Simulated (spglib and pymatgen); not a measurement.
Space group P2₁/c (No. 14); a = 10.7064 Å, b = 7.3983 Å, c = 11.8292 Å, α = γ = 90.00°, β = 121.83°

| atom | site | symmetry | x | y | z |
|---|---|---|---|---|---|
| K | 4e | 1 | 0.0633 | 0.2589 | 0.1176 |
| K | 4e | 1 | 0.5157 | 0.3645 | 0.3397 |
| K | 4e | 1 | 0.7690 | 0.2753 | 0.2065 |
| V | 4e | 1 | 0.3066 | 0.1991 | 0.4717 |
| S | 4e | 1 | 0.2496 | 0.5346 | 0.0569 |
| S | 4e | 1 | 0.1394 | 0.4193 | 0.4089 |
| O | 4e | 1 | 0.4754 | 0.2158 | 0.0854 |
| O | 4e | 1 | 0.3049 | 0.1297 | 0.3338 |

Task: Expand the sites to the full conventional cell.

Result: 32 atoms, in fractional coordinates:

| atom | x | y | z |
|---|---|---|---|
| K | 0.0633 | 0.2411 | 0.6176 |
| K | 0.0633 | 0.2589 | 0.1176 |
| K | 0.9367 | 0.7411 | 0.8824 |
| K | 0.9367 | 0.7589 | 0.3824 |
| K | 0.4843 | 0.6355 | 0.6603 |
| K | 0.4843 | 0.8645 | 0.1603 |
| K | 0.5157 | 0.1355 | 0.8397 |
| K | 0.5157 | 0.3645 | 0.3397 |
| K | 0.2310 | 0.7247 | 0.7935 |
| K | 0.2310 | 0.7753 | 0.2935 |
| K | 0.7690 | 0.2247 | 0.7065 |
| K | 0.7690 | 0.2753 | 0.2065 |
| V | 0.3066 | 0.1991 | 0.4717 |
| V | 0.3066 | 0.3009 | 0.9717 |
| V | 0.6934 | 0.6991 | 0.0283 |
| V | 0.6934 | 0.8009 | 0.5283 |
| S | 0.2496 | 0.5346 | 0.0569 |
| S | 0.2496 | 0.9654 | 0.5569 |
| S | 0.7504 | 0.0346 | 0.4431 |
| S | 0.7504 | 0.4654 | 0.9431 |
| S | 0.1394 | 0.0807 | 0.9089 |
| S | 0.1394 | 0.4193 | 0.4089 |
| S | 0.8606 | 0.5807 | 0.5911 |
| S | 0.8606 | 0.9193 | 0.0911 |
| O | 0.4754 | 0.2158 | 0.0854 |
| O | 0.4754 | 0.2842 | 0.5854 |
| O | 0.5246 | 0.7158 | 0.4146 |
| O | 0.5246 | 0.7842 | 0.9146 |
| O | 0.3049 | 0.1297 | 0.3338 |
| O | 0.3049 | 0.3703 | 0.8338 |
| O | 0.6951 | 0.6297 | 0.1662 |
| O | 0.6951 | 0.8703 | 0.6662 |

The structure is the DFT-relaxed one (GGA, GGA+U or r2SCAN) of Materials Project entry mp-560426. Analysis: spglib and pymatgen, 0.01 Å.
